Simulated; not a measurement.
dichlorodifluoromethane (CCl2F2), singlet, geometry from GFN2-xTB. Base run: B3LYP/STO-3G.

Input for the program:
Input for the program:
```yaml
crystal:
  periodic: [false, false, false]
  atoms:
    - {symbol: F, position_ang: [-0.07568153, -1.18441871, -1.00793111]}
    - {symbol: C, position_ang: [-0.02772612, -0.33888056, 0.01794289]}
    - {symbol: F, position_ang: [-0.10865886, -1.06866927, 1.12722657]}
    - {symbol: Cl, position_ang: [-1.40522901, 0.77404077, -0.06366532]}
    - {symbol: Cl, position_ang: [1.51260667, 0.53837542, -0.00582389]}
basis:
  gaussian:
    orbitals: STO-3G
hamiltonian:
  xc: b3lyp
```

The bond that is stretched is that between atoms 1 and 2. A test that says stable can miss a lower solution.

Variants of this job, named by their change:

```
change                                                           ΔE vs base (mEh)  <S^2>            stability test says
---------------------------------------------------------------  ----------------  -----  -----------------------------
base                                                                        0.000  0.000  minimum (restricted orbitals)
spin_polarized = on; lower_state_search = off                               0.000  0.000       undecided (no full test)
spin_polarized = on; lower_state_search = standard                          0.000  0.000                        minimum
bond × 1.25                                                                31.133  0.000  minimum (restricted orbitals)
spin_polarized = on; lower_state_search = off; bond × 1.25                 31.133  0.000       undecided (no full test)
spin_polarized = on; lower_state_search = standard; bond × 1.25            31.133  0.000                        minimum
bond × 1.5                                                                  106.9  0.000  minimum (restricted orbitals)
spin_polarized = on; lower_state_search = off; bond × 1.5                   106.9  0.000       undecided (no full test)
spin_polarized = on; lower_state_search = standard; bond × 1.5              106.9  0.000                        minimum
bond × 1.8                                                                  182.1  0.000  minimum (restricted orbitals)
spin_polarized = on; lower_state_search = off; bond × 1.8                   182.1  0.000       undecided (no full test)
spin_polarized = on; lower_state_search = standard; bond × 1.8              154.2  0.793                        minimum
bond × 2.2                                                                  238.7  0.000  minimum (restricted orbitals)
spin_polarized = on; lower_state_search = off; bond × 2.2                   166.9  0.983       undecided (no full test)
spin_polarized = on; lower_state_search = standard; bond × 2.2              166.9  0.983                        minimum
bond × 3.0                                                                  268.7  0.000  minimum (restricted orbitals)
spin_polarized = on; lower_state_search = off; bond × 3.0                   168.4  1.001       undecided (no full test)
spin_polarized = on; lower_state_search = standard; bond × 3.0              168.4  1.001                        minimum
```

Where a bond breaks into two radicals, a solution with restricted orbitals usually stops being the lowest and lies too high; an unrestricted one lies lower at the price of spin contamination, which <S^2> shows.
